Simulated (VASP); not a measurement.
# CrInF2: structure and properties in VASP, part 4 of 6

Aim: relax CrInF2, then compute properties on the relaxed cell. The cell is invented: other elements were put on sites of a known structure type. It may not be a known or stable phase.

VASP 6.6.1, plane waves and PAW; the level of theory is named at each step.

Still holding for the runs below: The cell holds one magnetic atom, so no antiferromagnetic order fits into it. The k-mesh is coarse for a metal. Oxides and halides of Cr are often magnetic insulators, and a metal at this level, without U or exact exchange, may be an artefact.

So far, moment of the cell, from the last line of the log (μB): step 2 (rough relaxation of the start cell) 4.62; step 3 (full relaxation (BEEF-vdW)) 4.48; step 4 (second relaxation) 4.55. The relaxed cell has a = 2.974, c = 7.559 Å (conventional setting).

### Step 5. Density, ELF and potential (BEEF-vdW)

Level of this step: BEEF-vdW, spin-polarised from a ferromagnetic start (one magnetic atom a cell); plane waves and PAW (Cr_pv, In_d, F); invented cell (VASP).

The relaxed cell gets a fresh self-consistent run, on a basis set for its own volume, to fix the density and to check the remaining stress.

INCAR

```
SYSTEM = CrInF2
PREC = Accurate
ENCUT = 520
EDIFF = 1E-06
NELM = 100
ISMEAR = 0
SIGMA = 0.05
LREAL = .FALSE.
ALGO = Normal
GGA = BF
LUSE_VDW = .TRUE.
ZAB_VDW = -1.8867
LASPH = .TRUE.
NBANDS = 27
ISPIN = 2
MAGMOM = 3 0 0 0
LMAXMIX = 4
LORBIT = 11
LWAVE = .FALSE.
LCHARG = .TRUE.
ISIF = 2
LELF = .TRUE.
LVHAR = .TRUE.
```

POSCAR

```
CrInF2
1.0
    2.9735225466      0.0000000000      0.0000000000
    0.0000000000      2.9735225466      0.0000000000
    0.0000000000      0.0000000000      7.5593999056
Cr In F
1 1 2
Direct
    0.0000000000      0.0000000000      0.0000000000
    0.0000000000      0.0000000000      0.5000000000
    0.5000000000      0.5000000000      0.1648336686
    0.5000000000      0.5000000000      0.8351663314
```

KPOINTS

```
Automatic mesh
0
Gamma
8 8 3
0 0 0
```

Potentials, in the order of the species: Cr_pv, In_d and F (PBE family, release 64).

The run is started by

```sh
> mpirun -np 2 vasp_std
```

Log:

```text
[banner, memory and clock lines left out]
running    2 mpi-ranks, on    1 nodes
 distrk:  each k-point on    2 cores,    1 groups
 distr:  one band on    1 cores,    2 groups

 POSCAR found type information on POSCAR CrInF
 POSCAR found :  3 types and       4 ions

     **************************************************************************
     Initializing libbeef V0.1.3 with the BEEF-vdW functional.
     **************************************************************************

 [... a notice as in an earlier step ...]

 [... a notice as in an earlier step ...]

 LDA part: xc-table for (Slater+PW92), standard interpolation
|                                                                             |
|           W    W    AA    RRRRR   N    N  II  N    N   GGGG   !!!           |
|           W    W   A  A   R    R  NN   N  II  NN   N  G    G  !!!           |
|           W    W  A    A  R    R  N N  N  II  N N  N  G       !!!           |
|           W WW W  AAAAAA  RRRRR   N  N N  II  N  N N  G  GGG   !            |
|           WW  WW  A    A  R   R   N   NN  II  N   NN  G    G                |
|           W    W  A    A  R    R  N    N  II  N    N   GGGG   !!!           |
|                                                                             |
|     The number of bands has been changed from the values supplied in        |
|     The orbitals not found in the WAVECAR file will be initialized with     |
|     random numbers, which is usually adequate. For correlated               |
|     calculations, however, you should redo the groundstate calculation.     |
|     I found NBANDS = 27. Now, NBANDS = 28.                                  |
|                                                                             |

 POSCAR, INCAR and KPOINTS ok, starting setup
 FFT: planning ... GRIDC
 FFT: planning ... GRID_SOFT
 FFT: planning ... GRID
 WAVECAR not read
 entering main loop
       N       E                     dE             d eps       ncg     rms          rms(c)
DAV:   1     0.467706305084E+03    0.46771E+03   -0.20518E+04  3400   0.173E+03
DAV:   2     0.390082141511E+02   -0.42870E+03   -0.40553E+03  3572   0.464E+02
DAV:   3    -0.112533569869E+02   -0.50262E+02   -0.49273E+02  3784   0.165E+02
DAV:   4    -0.130361412474E+02   -0.17828E+01   -0.17730E+01  3856   0.320E+01
DAV:   5    -0.131033401465E+02   -0.67199E-01   -0.67062E-01  4552   0.618E+00    0.123E+01
DAV:   6    -0.140492637991E+02   -0.94592E+00   -0.54051E+01  3936   0.309E+01    0.196E+01
DAV:   7    -0.113560779893E+02    0.26932E+01   -0.39746E+00  3700   0.214E+01    0.898E+00
DAV:   8    -0.108710652596E+02    0.48501E+00   -0.25332E+00  4160   0.800E+00    0.359E+00
DAV:   9    -0.109419892396E+02   -0.70924E-01   -0.18832E-01  3580   0.257E+00    0.180E+00
DAV:  10    -0.109911469969E+02   -0.49158E-01   -0.40723E-01  3748   0.274E+00    0.294E+00
DAV:  11    -0.109344866962E+02    0.56660E-01   -0.27222E-01  3976   0.236E+00    0.119E+00
DAV:  12    -0.109309031557E+02    0.35835E-02   -0.28077E-02  3576   0.764E-01    0.430E-01
DAV:  13    -0.109320072704E+02   -0.11041E-02   -0.45876E-03  3660   0.352E-01    0.197E-01
DAV:  14    -0.109325421491E+02   -0.53488E-03   -0.86891E-04  3960   0.193E-01    0.132E-01
DAV:  15    -0.109326860131E+02   -0.14386E-03   -0.13186E-04  4200   0.816E-02    0.807E-02
DAV:  16    -0.109328599052E+02   -0.17389E-03   -0.16668E-04  3712   0.909E-02    0.983E-02
DAV:  17    -0.109328241924E+02    0.35713E-04   -0.15412E-04  4092   0.438E-02    0.284E-02
DAV:  18    -0.109328278489E+02   -0.36565E-05   -0.16638E-05  3280   0.170E-02    0.123E-02
DAV:  19    -0.109328298661E+02   -0.20172E-05   -0.94600E-06  3248   0.130E-02    0.677E-03
DAV:  20    -0.109328284375E+02    0.14286E-05   -0.16979E-06  2552   0.727E-03    0.357E-03
DAV:  21    -0.109328285540E+02   -0.11646E-06   -0.36454E-07  2052   0.323E-03
   1 F= -.10932829E+02 E0= -.10929136E+02  d E =-.738522E-02  mag=     4.5461
```

Run time: 2.9 min. Hardware: 2 MPI ranks of AMD EPYC 7R43, shared host; peak memory 0.6 GiB.

From OUTCAR (step 5):

```text
   k-points           NKPTS =     30   k-points in BZ     NKDIM =     30   number of bands    NBANDS=     28

   ENCUT  =  520.0 eV  38.22 Ry    6.18 a.u.   5.53  5.53 14.06*2*pi/ulx,y,z

   NELECT =      39.0000    total number of electrons

 E-fermi :   4.9606

 spin component 1
 k-point     1 :       0.0000    0.0000    0.0000
  band No.  band energies     occupation
    ...
     16       0.2157      1.00000
     17       0.2157      1.00000
     18       2.7787      1.00000
     19       3.9316      1.00000
     20       4.7936      1.00000
     21       5.0183      0.05127
     22       5.0612      0.00222
     23       5.0612      0.00222
     24       5.8570      0.00000
     25      11.3475      0.00000
    ...

 k-point     2 :       0.1250    0.0000    0.0000
  band No.  band energies     occupation
    ...
     17       0.3410      1.00000
     18       2.9873      1.00000
     19       3.9483      1.00000
     20       4.6424      1.00000
     21       4.8054      0.99999
     22       5.0011      0.12601
     23       5.5548      0.00000
     24       6.2686      0.00000
     25      11.3266      0.00000
     26      11.3509      0.00000
    ...

Total vdW correction in eV:      7.5413107

  Total        0.0157014      0.0157014      0.0048892      0.0000000     -0.0000000      0.0000000
  in kB        0.3763744      0.3763744      0.1171986      0.0000000     -0.0000000      0.0000000
  external PRESSURE =       0.2899825 kB  Pullay stress =       0.0000000 kB

 POSITION                                       TOTAL-FORCE (eV/Angst)
 -----------------------------------------------------------------------------------
      0.00000      0.00000      0.00000        -0.000000     -0.000000      0.000000
      0.00000      0.00000      3.77970        -0.000000     -0.000000      0.000000
      1.48676      1.48676      1.24604        -0.000000      0.000000     -0.002767
      1.48676      1.48676      6.31336         0.000000     -0.000000      0.002767
 -----------------------------------------------------------------------------------
    total drift:                                0.000000      0.000000      0.000000

  FREE ENERGIE OF THE ION-ELECTRON SYSTEM (eV)
  ---------------------------------------------------
  free  energy   TOTEN  =       -10.9328285540 eV

  energy  without entropy=      -10.9254433313  energy(sigma->0) =      -10.92913594

Total vdW correction in eV:      7.5412565

[... 4 parts as in an earlier step ...]

[... 17 further parts left out ...]
```

With spin, VASP writes an ELF for each channel.

Numbers from this step:

- SCF cycles: 21
- bands: 28
- Fermi energy: 4.961 eV
- pressure: 0.02900 GPa

Valence electrons inside each PAW sphere by angular momentum. Sphere charges, by row:

| atom | s (e) | p (e) | d (e) | tot (e) |
| --- | --- | --- | --- | --- |
| Cr1 | 0.12 | 6.066 | 4.188 | 10.37 |
| In2 | 1.086 | 0.424 | 9.842 | 11.35 |
| F3 | 1.745 | 4.328 | 0 | 6.073 |
| F4 | 1.745 | 4.328 | 0 | 6.073 |

Spin density in the ac plane at fractional y = 0.000, with atoms of Cr and In within 0.2 Å of it.

Values in e/Å³, 24 rows by 15 columns, each cell a mean:
```
3.9 3.3 2.0 0.9 0.3 0.2 0.1 0.1 0.1 0.1 0.2 0.3 0.9 2.0 3.3
1.7 1.4 0.8 0.4 0.2 0.1 0.1 0.0 0.0 0.1 0.1 0.2 0.4 0.8 1.4
0.4 0.3 0.2 0.1 0.1 0.0 0.0 0.0 0.0 0.0 0.0 0.1 0.1 0.2 0.3
0.1 0.1 0.1 0.1 0.0 0.0 0.0 0.0 0.0 0.0 0.0 0.0 0.1 0.1 0.1
0.0 0.0 0.0 0.0 0.0 0.0 0.0 0.0 0.0 0.0 0.0 0.0 0.0 0.0 0.0
0.0 0.0 0.0 0.0 0.0 0.0 0.0 0.0 0.0 0.0 0.0 0.0 0.0 0.0 0.0
0.0 0.0 0.0 0.0 0.0 0.0 0.0 0.0 0.0 0.0 0.0 0.0 0.0 0.0 0.0
0.0 0.0 0.0 0.0 0.0 0.0 0.0 0.0 0.0 0.0 0.0 0.0 0.0 0.0 0.0
0.0 0.0 0.0 0.0 0.0 0.0 0.0 0.0 0.0 0.0 0.0 0.0 0.0 0.0 0.0
0.0 0.0 0.0 0.0 0.0 0.0 0.0 0.0 0.0 0.0 0.0 0.0 0.0 0.0 0.0
0.0 0.0 0.0 0.0 0.0 0.0 0.0 0.0 0.0 0.0 0.0 0.0 0.0 0.0 0.0
0.0 0.0 0.0 0.0 0.0 0.0 0.0 0.0 0.0 0.0 0.0 0.0 0.0 0.0 0.0
0.0 0.0 0.0 0.0 0.0 0.0 0.0 0.0 0.0 0.0 0.0 0.0 0.0 0.0 0.0
0.0 0.0 0.0 0.0 0.0 0.0 0.0 0.0 0.0 0.0 0.0 0.0 0.0 0.0 0.0
0.0 0.0 0.0 0.0 0.0 0.0 0.0 0.0 0.0 0.0 0.0 0.0 0.0 0.0 0.0
0.0 0.0 0.0 0.0 0.0 0.0 0.0 0.0 0.0 0.0 0.0 0.0 0.0 0.0 0.0
0.0 0.0 0.0 0.0 0.0 0.0 0.0 0.0 0.0 0.0 0.0 0.0 0.0 0.0 0.0
0.0 0.0 0.0 0.0 0.0 0.0 0.0 0.0 0.0 0.0 0.0 0.0 0.0 0.0 0.0
0.0 0.0 0.0 0.0 0.0 0.0 0.0 0.0 0.0 0.0 0.0 0.0 0.0 0.0 0.0
0.1 0.1 0.1 0.0 0.0 0.0 0.0 0.0 0.0 0.0 0.0 0.0 0.0 0.1 0.1
0.2 0.2 0.1 0.1 0.1 0.0 0.0 0.0 0.0 0.0 0.0 0.1 0.1 0.1 0.2
1.0 0.8 0.5 0.2 0.1 0.1 0.0 0.0 0.0 0.0 0.1 0.1 0.2 0.5 0.8
3.1 2.6 1.6 0.7 0.3 0.1 0.1 0.1 0.1 0.1 0.1 0.3 0.7 1.6 2.6
5.0 4.3 2.7 1.2 0.4 0.2 0.1 0.1 0.1 0.1 0.2 0.4 1.2 2.7 4.3
```
Columns run along a (3.0 Å), rows up along c (7.6 Å). Atoms in or near the plane, at fractional coordinates: Cr at (0.00, 0.00), In at (0.00, 0.50).

Valence density in the ac plane at fractional y = 0.000, with atoms of Cr and In within 0.2 Å of it. It is the smooth field of the valence electrons, not physical close to the nuclei.

Ten even steps from '_' (0 e/Å³) to '@' (12 e/Å³), each cell a mean:
```
%%##==::________________::==##
----..____________________..--
______________________________
______________________________
______________________________
______________________________
______________________________
______________________________
______________________________
......____________________....
**++--..________________..--++
@@%%++::..____________..::++%%
##**==::________________::==**
--::..____________________..::
______________________________
______________________________
______________________________
______________________________
______________________________
______________________________
______________________________
....________________________..
**++--..________________..--++
@@%%**::________________::**%%
```
Columns run along a (3.0 Å), rows up along c (7.6 Å). Atoms in or near the plane, at fractional coordinates: Cr at (0.00, 0.00), In at (0.00, 0.50).

ELF of up spins in the ac plane at fractional y = 0.000, with atoms of Cr and In within 0.2 Å of it. It is the smooth field of the valence electrons, not physical close to the nuclei.

Values, 24 rows by 15 columns, each cell a mean:
```
0.07 0.11 0.24 0.32 0.27 0.20 0.14 0.13 0.13 0.14 0.20 0.27 0.32 0.24 0.11
0.33 0.34 0.32 0.27 0.19 0.13 0.10 0.10 0.10 0.10 0.13 0.19 0.27 0.32 0.34
0.35 0.33 0.26 0.18 0.11 0.08 0.06 0.06 0.06 0.06 0.08 0.11 0.18 0.26 0.33
0.24 0.22 0.16 0.11 0.07 0.05 0.04 0.03 0.03 0.04 0.05 0.07 0.11 0.16 0.22
0.14 0.13 0.10 0.07 0.04 0.03 0.03 0.02 0.02 0.03 0.03 0.04 0.07 0.10 0.13
0.08 0.07 0.06 0.04 0.03 0.02 0.02 0.02 0.02 0.02 0.02 0.03 0.04 0.06 0.07
0.12 0.11 0.10 0.08 0.05 0.04 0.03 0.02 0.02 0.03 0.04 0.05 0.08 0.10 0.11
0.23 0.23 0.22 0.20 0.17 0.13 0.10 0.08 0.08 0.10 0.13 0.17 0.20 0.22 0.23
0.32 0.32 0.31 0.28 0.26 0.25 0.24 0.22 0.22 0.24 0.25 0.26 0.28 0.31 0.32
0.22 0.24 0.30 0.34 0.33 0.29 0.31 0.34 0.34 0.31 0.29 0.33 0.34 0.30 0.24
0.05 0.05 0.11 0.25 0.37 0.35 0.32 0.39 0.39 0.32 0.35 0.37 0.25 0.11 0.05
0.21 0.04 0.04 0.17 0.34 0.39 0.33 0.40 0.40 0.33 0.39 0.34 0.17 0.04 0.04
0.04 0.03 0.08 0.21 0.36 0.37 0.33 0.40 0.40 0.33 0.37 0.36 0.21 0.08 0.03
0.13 0.15 0.23 0.32 0.36 0.32 0.32 0.37 0.37 0.32 0.32 0.36 0.32 0.23 0.15
0.33 0.33 0.33 0.32 0.28 0.27 0.28 0.27 0.27 0.28 0.27 0.28 0.32 0.33 0.33
0.27 0.26 0.25 0.23 0.21 0.18 0.14 0.12 0.12 0.14 0.18 0.21 0.23 0.25 0.26
0.17 0.16 0.15 0.12 0.09 0.06 0.04 0.04 0.04 0.04 0.06 0.09 0.12 0.15 0.16
0.08 0.07 0.06 0.05 0.03 0.03 0.02 0.02 0.02 0.02 0.03 0.03 0.05 0.06 0.07
0.11 0.10 0.08 0.05 0.04 0.03 0.02 0.02 0.02 0.02 0.03 0.04 0.05 0.08 0.10
0.20 0.18 0.14 0.09 0.06 0.04 0.03 0.03 0.03 0.03 0.04 0.06 0.09 0.14 0.18
0.31 0.28 0.22 0.15 0.10 0.07 0.05 0.05 0.05 0.05 0.07 0.10 0.15 0.22 0.28
0.39 0.37 0.31 0.23 0.16 0.11 0.09 0.08 0.08 0.09 0.11 0.16 0.23 0.31 0.37
0.16 0.19 0.28 0.31 0.25 0.18 0.13 0.12 0.12 0.13 0.18 0.25 0.31 0.28 0.19
0.01 0.02 0.18 0.33 0.31 0.23 0.16 0.14 0.14 0.16 0.23 0.31 0.33 0.18 0.02
```
Columns run along a (3.0 Å), rows up along c (7.6 Å). Atoms in or near the plane, at fractional coordinates: Cr at (0.00, 0.00), In at (0.00, 0.50).

In this run the pressure is 0.03 GPa, small enough to go on.

(Continued in part 5 of 6.)

[Lines on the potential files, build, host, timing and source positions are cut from VASP's logs without a mark.]

[Logs are printed without paths, hosts, clocks, repeated set-up lines and the standing remarks that a program may print on its own settings, such as how far it seeks lower states.]

[Hosts, paths, dates, database ids (printed as entryN), source tags and the programs' standing remarks are cut or masked in the printed files.]

[A measured line is paired with the nearest computed mode of its activity, which favours agreement.]

[In band tables of VASP the shares of atoms and orbitals are scaled to a sum of 1 inside the atoms' spheres.]
